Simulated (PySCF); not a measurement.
Gas-phase reaction: 4 (CH3)3SiH + SiCl ⇌ 5 CH3SiH2 + 2 C3H6 (cyclic) + CH3Cl

Method: PySCF energies (xtb for GFN2) plus ideal-gas RRHO corrections (1 bar). † marks an energy on the PBE0/def2-TZVP geometry and frequencies; other levels use their own. MP2 freezes the core. Open shells (unrestricted): SiCl (multiplicity 2, electronic degeneracy 4), CH3SiH2 (multiplicity 2); the rest are closed-shell singlets. GFN2 has no spin-polarisation term. Spin-orbit splitting is ignored; it lowers the true energy and changes the entropy of SiCl. CH3SiH2: computed as isolated molecules; such fragments, hydroxides, amides, oligomers or adducts are transient or little studied in the gas. MP2 isn't extrapolated to the basis-set limit; its ΔH°(298 K) is 1086.3 kJ in def2-SVP and 1175.8 kJ in def2-TZVPP. The harmonic model lacks anharmonicity and excited electronic states, which grow with temperature; levels with a mode under 35 cm⁻¹ are left out. Internal rotation in (CH3)3SiH, CH3SiH2 is treated as a harmonic vibration of one conformer, which makes the entropy rough.

```tsv
level	ΔE electronic, kJ	ΔH°(298 K), kJ	ΔS°(298 K), J/K	ΔG°(800 K), kJ
BLYP/def2-TZVP†	1118	1070	483	697
GFN2-xTB	851	794	453	443
MP2/def2-TZVPP†	1224	1176	483	802
PBE/def2-TZVP†	1135	1087	483	713
PBE0/def2-SVP†	1128	1080	483	707
LDA/def2-TZVP†	1250	1202	483	828
ωB97X-V/def2-TZVP†	1221	1173	483	800
```
ΔH° is lowest at GFN2-xTB and highest at LDA/def2-TZVP†. No reference value is set beside these.
